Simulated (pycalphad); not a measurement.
Source of the numbers: pycalphad with the COST 507 light-alloy database (1999); pressure 1 atm. The database dates from 1999; later assessments differ in places, in temperatures and in the compounds included. Amounts are mole fractions of atoms. Diffusion is slow at the low end, where real alloys seldom reach equilibrium.

Question: Give the equilibrium state of Ti-2.59Nb (at.%) at 600 K.

Answer: HCP_A3, fraction 0.977, with 0.41 Nb at.%; BCC_A2, fraction 0.023, with 97.1 Nb at.%.

BCC_A2 is bcc; HCP_A3 is hcp.
